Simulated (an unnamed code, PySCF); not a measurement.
Molecule: GeHCl₂ (charge 0, doublet). 
Structure (B3LYP-D3(BJ)/def2-TZVP (unnamed code) minimum search):
```xyz
4

Ge    -0.0828     0.5378     0.3317
Cl     1.8280    -0.3165    -0.2602
Cl    -1.6624    -0.7210    -0.4752
H     -0.1658     0.4271     1.8880
```
Charge 0, spin multiplicity 2.

Quantity: vertical ionisation energy (to the singlet state of charge +1; each state is the SCF solution reached for its spin), in eV. Frozen core in correlated methods unless marked; unrestricted references for open shells; no spin-orbit coupling. Frozen are the shells of the preceding noble gas and the d and f shells that filled before the atom's block. Non-relativistic. CBS marks a two-point X^-3 extrapolation of the correlation energy; Hartree-Fock from the larger set. The bracket is a focal-point correction in the basis named.

```json
[
 {"level": "HF/def2-SVPD", "program": "unnamed code", "vertical ionisation energy (eV)": "9.41"},
 {"level": "HF/def2-TZVPPD", "program": "unnamed code", "vertical ionisation energy (eV)": "9.31"},
 {"level": "HF/def2-QZVPPD", "program": "unnamed code", "vertical ionisation energy (eV)": "9.30"},
 {"level": "SVWN5/def2-TZVPD", "program": "unnamed code", "vertical ionisation energy (eV)": "9.17"},
 {"level": "PBE/def2-TZVPD", "program": "unnamed code", "vertical ionisation energy (eV)": "9.09"},
 {"level": "r2SCAN/def2-TZVPD", "program": "unnamed code", "vertical ionisation energy (eV)": "9.38"},
 {"level": "PBE0/def2-TZVPD", "program": "unnamed code", "vertical ionisation energy (eV)": "9.37"},
 {"level": "BHLYP/def2-TZVPD", "program": "unnamed code", "vertical ionisation energy (eV)": "9.49"},
 {"level": "CAM-B3LYP/def2-TZVPD", "program": "unnamed code", "vertical ionisation energy (eV)": "9.51"},
 {"level": "wB97M-V/def2-TZVPD", "program": "unnamed code", "vertical ionisation energy (eV)": "9.38"},
 {"level": "wB97X-V/def2-TZVPD", "program": "unnamed code", "vertical ionisation energy (eV)": "9.44"},
 {"level": "B2PLYP/def2-TZVPD", "program": "unnamed code", "vertical ionisation energy (eV)": "9.25"},
 {"level": "RI-MP2/def2-TZVPPD", "program": "unnamed code", "vertical ionisation energy (eV)": "9.25"},
 {"level": "RI-MP2/CBS(def2-TZVPPD,def2-QZVPPD)", "program": "unnamed code", "vertical ionisation energy (eV)": "9.32"},
 {"level": "SCS-MP2/def2-SVPD", "program": "unnamed code", "vertical ionisation energy (eV)": "9.21"},
 {"level": "SCS-MP2/def2-TZVPPD", "program": "unnamed code", "vertical ionisation energy (eV)": "9.20"},
 {"level": "CCSD/def2-SVPD", "program": "unnamed code", "vertical ionisation energy (eV)": "9.27"},
 {"level": "CCSD/def2-TZVPPD", "program": "unnamed code", "vertical ionisation energy (eV)": "9.29"},
 {"level": "CCSD(T)/def2-SVPD", "program": "unnamed code", "vertical ionisation energy (eV)": "9.18"},
 {"level": "RI-MP2/CBS(def2-TZVPPD,def2-QZVPPD)+[CCSD(T)-MP2]/def2-SVPD", "program": "unnamed code", "vertical ionisation energy (eV)": "9.25"},
 {"level": "RI-MP2/CBS(def2-TZVPPD,def2-QZVPPD)+[CCSD(T)-MP2]/def2-TZVPPD", "program": "unnamed code", "vertical ionisation energy (eV)": "9.28"}
]
```

For comparison, minus the highest occupied orbital energy (PySCF): 10.19 eV at HF/def2-TZVPD, 6.22 eV at TPSS/def2-TZVPD, 6.08 eV at SVWN5/def2-TZVPD.
